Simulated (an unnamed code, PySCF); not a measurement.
Process, species as SMILES: CCC[C@H](C)O -> [CH2]CC + C[CH]O (the C-C bond at the site shown breaks; other sites are not compared here)
Geometries: B3LYP-D3(BJ)/def2-TZVP minima from the unnamed code, one conformer each, not searched for the lowest. Frequencies are from the unnamed code or PySCF.

Wanted: bond dissociation energy (0 K, with B3LYP-D3(BJ) harmonic zero-point energies), in kcal/mol. Correlated levels leave the core frozen unless marked. Open shells are spin-unrestricted. No spin-orbit coupling. No relativistic terms. CBS(X,Y): correlation extrapolated as X^-3; Hartree-Fock from the larger set. [CCSD(T)-MP2]/basis is that difference in the basis named.

```
level                       program  bond dissociation energy (kcal/mol)
-------------------  --------------  -----------------------------------
HF/STO-3G                   unnamed                                 75.4
HF/aug-cc-pVDZ              unnamed                                 55.3
B3LYP-D4/def2-TZVPD  unnamed + dftd4                                 77.2
PBE0-D4/def2-TZVP   unnamed + dftd4                                 80.2
```

Problem. Estimate the value at RI-MP2/CBS(cc-pVTZ,cc-pVQZ)+[CCSD(T)-MP2]/cc-pVTZ as computed with the unnamed code.

Solution. 86.1 kcal/mol, so PBE0-D4/def2-TZVP differs from it by -5.9 kcal/mol.
